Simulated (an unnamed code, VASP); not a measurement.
# MnO (Manganosite) in two plane-wave programs, part 2 of 2

One calculation is typed for both programs; each brings its own data sets and cutoff. How far apart do they land?

VASP 6.6.1 and the unnamed code.

So far: The structure; the unnamed code: zone-centre phonons, PBEsol with D3(BJ), DFT+U.

## 3. VASP: zone-centre phonons, PBEsol with D3(BJ), DFT+U

Level of this step: PBEsol with D3(BJ), DFT+U (Mn d 3.9 eV), spin-polarised from a ferromagnetic start (one magnetic atom a cell); plane waves and PAW (Mn_pv, O) (VASP).

The same cell, functional, mesh and smearing now go to VASP, with its own data sets and cutoff.

Lines of VASP's logs that name or quote its potential files are left out.

INCAR reads:

```
SYSTEM = MnO
PREC = Accurate
ENCUT = 520
EDIFF = 1E-08
NELM = 100
ISMEAR = 0
SIGMA = 0.03
LREAL = .FALSE.
ALGO = Normal
GGA = PS
IVDW = 12
NBANDS = 19
ISPIN = 2
MAGMOM = 4 0
LDAU = .TRUE.
LDAUTYPE = 2
LDAUL = 2 -1
LDAUU = 3.9 0
LDAUJ = 0 0
LDAUPRINT = 1
LASPH = .TRUE.
LMAXMIX = 4
LORBIT = 11
LWAVE = .FALSE.
LCHARG = .FALSE.
KPAR = 4
IBRION = 6
NFREE = 2
POTIM = 0.015
NSW = 1
ISIF = 2
```

POSCAR reads:

```
MnO
1.0
    0.0000000000      2.2269465600      2.2269465600
    2.2269465600      0.0000000000      2.2269465600
    2.2269465600      2.2269465600      0.0000000000
Mn O
1 1
Direct
    0.0000000000      0.0000000000      0.0000000000
    0.5000000000      0.5000000000      0.5000000000
```

KPOINTS reads:

```
Automatic mesh
0
Gamma
12 12 12
0 0 0
```

The projector-augmented-wave data sets are Mn_pv and O (PBE family, release 64).

Launch:

```bash
$ mpirun -np 4 vasp_std
```

Numbers of over 12 decimals in the logs are rounded to 6 here.

The log of the run:

```text
[banner, memory and clock lines left out]
running    4 mpi-ranks, on    1 nodes
 distrk:  each k-point on    1 cores,    4 groups
 distr:  one band on    1 cores,    1 groups

 POSCAR found type information on POSCAR MnO
 POSCAR found :  2 types and       2 ions
|                                                                             |
|               ----> ADVICE to this user running VASP <----                  |
|                                                                             |
|     You enforced a specific xc type in the INCAR file but a different       |
|     [... a line on the potential file left out ...]
|     I HOPE YOU KNOW WHAT YOU ARE DOING!                                     |
|                                                                             |

 LDA part: xc-table for (Slater+PW92), standard interpolation
 POSCAR, INCAR and KPOINTS ok, starting setup
 FFT: planning ... GRIDC
 FFT: planning ... GRID_SOFT
 FFT: planning ... GRID
 WAVECAR not read
 entering main loop
       N       E                     dE             d eps       ncg     rms          rms(c)
DAV:   1     0.168636108990E+03    0.16864E+03   -0.10588E+04  5504   0.119E+03
DAV:   2    -0.832266746208E+01   -0.17696E+03   -0.16451E+03  5643   0.333E+02
DAV:   3    -0.165141330989E+02   -0.81915E+01   -0.80990E+01  6032   0.784E+01
DAV:   4    -0.165777007823E+02   -0.63568E-01   -0.63550E-01  6036   0.711E+00
DAV:   5    -0.165782739829E+02   -0.57320E-03   -0.57319E-03  6018   0.680E-01    0.142E+01
DAV:   6    -0.159567716661E+02    0.62150E+00   -0.98212E+00  7312   0.355E+01    0.148E+01
DAV:   7    -0.162370108399E+02   -0.28024E+00   -0.90174E-01  5805   0.124E+01    0.863E+00
DAV:   8    -0.162410330086E+02   -0.40222E-02   -0.12537E-01  6002   0.305E+00    0.501E+00
DAV:   9    -0.162467687442E+02   -0.57357E-02   -0.20058E-02  5844   0.173E+00    0.420E-01
DAV:  10    -0.162464654526E+02    0.30329E-03   -0.38996E-03  6035   0.890E-01    0.112E-01
DAV:  11    -0.162465223531E+02   -0.56900E-04   -0.25665E-04  6071   0.152E-01    0.534E-02
DAV:  12    -0.162465570679E+02   -0.34715E-04   -0.25159E-05  5889   0.610E-02    0.183E-02
DAV:  13    -0.162465614213E+02   -0.43534E-05   -0.34887E-06  6098   0.220E-02    0.900E-03
DAV:  14    -0.162465635520E+02   -0.21307E-05   -0.15880E-06  5806   0.139E-02    0.415E-03
DAV:  15    -0.162465642934E+02   -0.74142E-06   -0.17860E-07  5986   0.394E-03    0.899E-04
DAV:  16    -0.162465642837E+02    0.97289E-08   -0.11043E-08  5341   0.832E-04
   1 F= -.16785762E+02 E0= -.16785760E+02  d E =-.488884E-05  mag=     5.0000
[...]
2 F= -.16785387E+02 E0= -.16785385E+02  d E =-.482964E-05  mag=     5.0000
[...]
3 F= -.16785387E+02 E0= -.16785385E+02  d E =-.482946E-05  mag=     5.0000
[...]
4 F= -.16785382E+02 E0= -.16785379E+02  d E =-.482939E-05  mag=     5.0000
 Finite differences progress:
  Degree of freedom:   2/  2
  Displacement:        1/  2
  Total:               3/  4
 bond charge predicted
       N       E                     dE             d eps       ncg     rms          rms(c)
DAV:   1    -0.162431656764E+02    0.30057E-02   -0.34920E+00 12419   0.104E+01    0.224E-01
DAV:   2    -0.162464612961E+02   -0.32956E-02   -0.38916E-02 13447   0.135E+00    0.120E-01
DAV:   3    -0.162461673691E+02    0.29393E-03   -0.45164E-04 13565   0.213E-01    0.107E-01
DAV:   4    -0.162461701492E+02   -0.27801E-05   -0.15863E-04 13575   0.106E-01    0.365E-02
DAV:   5    -0.162461722289E+02   -0.20796E-05   -0.13387E-05 13452   0.288E-02    0.143E-02
DAV:   6    -0.162461714274E+02    0.80142E-06   -0.68882E-07 13708   0.118E-02    0.760E-03
DAV:   7    -0.162461713286E+02    0.98881E-07   -0.10565E-06 13638   0.122E-02    0.137E-03
DAV:   8    -0.162461713771E+02   -0.48498E-07   -0.20816E-07 13348   0.353E-03    0.843E-04
DAV:   9    -0.162461713693E+02    0.77725E-08   -0.18925E-09  7217   0.458E-04
   5 F= -.16785382E+02 E0= -.16785379E+02  d E =-.482852E-05  mag=     5.0000
 Finite differences progress:
  Degree of freedom:   2/  2
  Displacement:        2/  2
  Total:               4/  4
```

Hardware: 4 MPI ranks of AMD EPYC 7R43 (Zen 3), shared host.

OUTCAR, selected parts (step 3):

```text
ion  position               nearest neighbor table
   1  0.000  0.000  0.000-   2 2.23   2 2.23   2 2.23   2 2.23   2 2.23   2 2.23
   2  0.500  0.500  0.500-   1 2.23   1 2.23   1 2.23   1 2.23   1 2.23   1 2.23

  LATTYP: Found a face centered cubic cell.
 ALAT       =     4.4538931200

 Subroutine GETGRP returns: Found 48 space group operations
 (whereof 48 operations were pure point group operations)

The static configuration has the point symmetry O_h .

 Found     72 irreducible k-points:

   k-points           NKPTS =     72   k-points in BZ     NKDIM =     72   number of bands    NBANDS=     19

   dimension x,y,z NGX =    24 NGY =   24 NGZ =   24
   dimension x,y,z NGXF=    48 NGYF=   48 NGZF=   48

   ENCUT  =  520.0 eV  38.22 Ry    6.18 a.u.   5.86  5.86  5.86*2*pi/ulx,y,z

   NELECT =      19.0000    total number of electrons

 k-points in reciprocal lattice and weights: Automatic mesh
   0.00000000  0.00000000  0.00000000       0.001
   0.08333333  0.00000000  0.00000000       0.005
   0.16666667  0.00000000  0.00000000       0.005
   0.25000000  0.00000000  0.00000000       0.005
   0.33333333  0.00000000  0.00000000       0.005
   0.41666667  0.00000000  0.00000000       0.005
   0.50000000  0.00000000  0.00000000       0.002
   0.08333333  0.08333333  0.00000000       0.003
   0.16666667  0.08333333  0.00000000       0.014
[...]
-0.33333333  0.50000000  0.16666667       0.007
  -0.25000000  0.50000000  0.25000000       0.003

 Edisp (eV)   -0.53921

atom =   1  type =  1  l = 2

 onsite density matrix

spin component  1

  0.9392  0.0000  0.0000 -0.0000 -0.0000
  0.0000  0.9392 -0.0000 -0.0000 -0.0000
  0.0000 -0.0000  0.9760  0.0000  0.0000
 -0.0000 -0.0000  0.0000  0.9392  0.0000
 -0.0000 -0.0000  0.0000  0.0000  0.9760

spin component  2

  0.0193 -0.0000  0.0000 -0.0000  0.0000
 -0.0000  0.0192  0.0000 -0.0000  0.0000
  0.0000  0.0000  0.0732  0.0000 -0.0000
 -0.0000 -0.0000  0.0000  0.0193  0.0000
[...]
band No.  band energies     occupation
    ...
      8       2.8608      1.00000
      9       2.8688      1.00000
     10       3.9012      1.00000
     11       3.9012      1.00000
     12       3.9070      1.00000
     13       6.7858      0.08686
     14      21.0671      0.00000
     15      22.8257      0.00000
     16      22.8257      0.00000
     17      22.8272      0.00000
    ...

 k-point     2 :       0.0833    0.0000    0.0000
  band No.  band energies     occupation
    ...
      8       2.6613      1.00000
      9       2.6636      1.00000
     10       3.6414      1.00000
     11       4.3232      1.00000
     12       4.3267      1.00000
     13       7.3313      0.00000
     14      20.0561      0.00000
     15      22.6753      0.00000
     16      22.6764      0.00000
     17      23.3871      0.00000
    ...

 k-point     3 :       0.1667    0.0000    0.0000
  band No.  band energies     occupation
    ...
      8       2.7653      1.00000
      9       2.7657      1.00000
     10       3.4962      1.00000
     11       5.0155      1.00000
     12       5.0175      1.00000
     13       8.4086      0.00000
     14      18.4193      0.00000
     15      22.0312      0.00000
     16      22.0316      0.00000
     17      23.9093      0.00000
    ...

 k-point     4 :       0.2500    0.0000    0.0000
  band No.  band energies     occupation
    ...
      8       2.9522      1.00000
      9       2.9524      1.00000
     10       3.6184      1.00000
     11       5.6782      1.00000
     12       5.6795      1.00000
     13       9.4844      0.00000
     14      16.8861      0.00000
     15      20.9730      0.00000
     16      20.9737      0.00000
     17      24.2546      0.00000
    ...

 k-point     5 :       0.3333    0.0000    0.0000
  band No.  band energies     occupation
    ...
      8       3.1484      1.00000
      9       3.1486      1.00000
     10       3.8497      1.00000
     11       6.2214      1.00000
     12       6.2222      1.00000
     13      10.2756      0.00000
     14      15.7535      0.00000
     15      19.9590      0.00000
     16      19.9599      0.00000
     17      24.5996      0.00000
    ...

 k-point     6 :       0.4167    0.0000    0.0000
  band No.  band energies     occupation
    ...
      8       3.2970      1.00000
      9       3.2972      1.00000
     10       4.0735      1.00000
     11       6.5811      1.00000
     12       6.5815      1.00000
     13      10.6284      0.00000
     14      15.1877      0.00000
     15      19.2613      0.00000
     16      19.2623      0.00000
     17      24.9693      0.00000
    ...

 spin component 2
 k-point     1 :       0.0000    0.0000    0.0000
  band No.  band energies     occupation
    ...
      3     -37.9785      1.00000
      4     -12.1548      1.00000
      5       4.2414      1.00000
      6       4.2422      1.00000
      7       4.2422      1.00000
      8       8.1530      0.00000
      9       9.8453      0.00000
     10       9.8461      0.00000
     11       9.8461      0.00000
     12      10.4539      0.00000
    ...

 Edisp (eV)   -0.53921

  Total      -0.00610    -0.01276    -0.01276    -0.00000     0.00000     0.00000
  in kB      -0.44277    -0.92560    -0.92560    -0.00000     0.00000     0.00000
  external pressure =       -0.76 kB  Pullay stress =        0.00 kB

  energy-cutoff  :      520.00
  volume of cell :       22.09
      direct lattice vectors                 reciprocal lattice vectors
     0.000000000  2.226946560  2.226946560    -0.224522676  0.224522676  0.224522676
     2.226946560  0.000000000  2.226946560     0.224522676 -0.224522676  0.224522676
     2.226946560  2.226946560  0.000000000     0.224522676  0.224522676 -0.224522676

 POSITION                                       TOTAL-FORCE (eV/Angst)
 -----------------------------------------------------------------------------------
      0.00000      0.00000      0.00000        -0.050822      0.000000      0.000000
      2.21195      2.22695      2.22695         0.050822      0.000000      0.000000
 -----------------------------------------------------------------------------------
    total drift:                                0.000061     -0.000000     -0.000000

  FREE ENERGIE OF THE ION-ELECTRON SYSTEM (eV)
  ---------------------------------------------------
  free  energy   TOTEN  =       -16.7853818140 eV

  energy  without entropy=      -16.7853769855  energy(sigma->0) =      -16.78537940

 Eigenvectors and eigenvalues of the dynamical matrix
 ----------------------------------------------------

   1 f  =    8.167355 THz    51.317006 2PiTHz  272.433645 cm-1    33.777452 meV
             X         Y         Z           dx          dy          dz
      0.000000  0.000000  0.000000     0.000000    0.000000   -0.473301
      2.226947  2.226947  2.226947     0.000000    0.000000    0.880901

   2 f  =    8.167355 THz    51.317006 2PiTHz  272.433645 cm-1    33.777452 meV
             X         Y         Z           dx          dy          dz
      0.000000  0.000000  0.000000     0.473301    0.000000   -0.000000
      2.226947  2.226947  2.226947    -0.880901   -0.000000   -0.000000

   3 f  =    8.167355 THz    51.317006 2PiTHz  272.433645 cm-1    33.777452 meV
             X         Y         Z           dx          dy          dz
      0.000000  0.000000  0.000000    -0.000000    0.473301    0.000000
      2.226947  2.226947  2.226947     0.000000   -0.880901    0.000000

   4 f/i=    0.015019 THz     0.094368 2PiTHz    0.500985 cm-1     0.062114 meV
             X         Y         Z           dx          dy          dz
      0.000000  0.000000  0.000000     0.012505    0.078594   -0.877299
      2.226947  2.226947  2.226947     0.006719    0.042228   -0.471366

   5 f/i=    0.015019 THz     0.094368 2PiTHz    0.500985 cm-1     0.062114 meV
             X         Y         Z           dx          dy          dz
      0.000000  0.000000  0.000000     0.785742   -0.397493   -0.024410
      2.226947  2.226947  2.226947     0.422173   -0.213570   -0.013115

   6 f/i=    0.015019 THz     0.094368 2PiTHz    0.500985 cm-1     0.062114 meV
             X         Y         Z           dx          dy          dz
      0.000000  0.000000  0.000000    -0.398045   -0.782182   -0.075747
      2.226947  2.226947  2.226947    -0.213866   -0.420260   -0.040698

 ELASTIC MODULI CONTR FROM IONIC RELAXATION (kBar)
 Direction    XX          YY          ZZ          XY          YZ          ZX
 --------------------------------------------------------------------------------
 XX           0.0000      0.0000      0.0000      0.0000      0.0000      0.0000
 YY           0.0000      0.0000      0.0000      0.0000      0.0000      0.0000
 ZZ           0.0000      0.0000      0.0000      0.0000      0.0000      0.0000
 XY           0.0000      0.0000      0.0000      0.0000      0.0000      0.0000
 YZ           0.0000      0.0000      0.0000      0.0000      0.0000      0.0000
 ZX           0.0000      0.0000      0.0000      0.0000      0.0000      0.0000
 --------------------------------------------------------------------------------

 total charge
# of ion       s       p       d       tot
------------------------------------------
    1        0.210   6.186   4.954  11.350
    2        1.550   3.431   0.000   4.981
--------------------------------------------------
tot          1.761   9.617   4.954  16.331

 magnetization (x)
# of ion       s       p       d       tot
------------------------------------------
    1        0.032   0.027   4.555   4.614
    2        0.023   0.128   0.000   0.151
--------------------------------------------------
tot          0.055   0.155   4.555   4.765

[... 5 further parts left out ...]
```

CONTCAR:

```
MnO
   1.00000000000000
     0.0000000000000000    2.2269465600000000    2.2269465600000000
     2.2269465600000000    0.0000000000000000    2.2269465600000000
     2.2269465600000000    2.2269465600000000    0.0000000000000000
  Mn              O
     1     1
Direct
     0.0000000000000000    0.0000000000000000    0.0000000000000000
     0.5033678401335324    0.4966321598664675    0.4966321598664676
```

The cell holds one magnetic atom, so no antiferromagnetic order fits into it. The last energy, forces, stress and levels in OUTCAR belong to the last displaced cell, not to the cell of POSCAR.

## 4. Differences

Known differences besides the PAW data sets themselves: U acts on the PAW sphere in VASP and on atomic orbitals in the unnamed code, so only states and trends compare; the data sets hold 21 valence electrons in the unnamed code (default PAW (the set named soft_2) files) and 19 in VASP; the cutoff is 420 eV in the unnamed code and 520 eV in VASP; the unnamed code makes its cores anew for this functional, VASP keeps those of its PBE data sets; the unnamed code takes the dispersion share of the force constants at frozen C6 weights, VASP differentiates the full forces; VASP uses finite displacements, the unnamed code perturbation theory. Total energies have different zeros and are not compared.

Both answers:

```
          quantity  unnamed  VASP  difference
mode 4 to 6 (cm⁻¹)   259.2  272.4     -4.84 %
```

## 5. Results

| Property | Result |
| --- | --- |
| difference in mode 4 to 6 (zone-centre phonons, PBEsol with D3(BJ), DFT+U) | -4.8 % |

The difference in mode 4 to 6 is -4.8 % (zone-centre phonons, PBEsol with D3(BJ), DFT+U), beyond the 3 % picked in this series as the mark of a large difference. How closely two codes agree says nothing of how well the functional describes the real material.

[Lines on the potential files, build, host, timing and source positions are cut from VASP's logs without a mark.]

[Logs are printed without paths, hosts, clocks, repeated set-up lines and the standing remarks that a program may print on its own settings, such as how far it seeks lower states.]

[Hosts, paths, dates, database ids (printed as entryN), source tags and the programs' standing remarks are cut or masked in the printed files.]
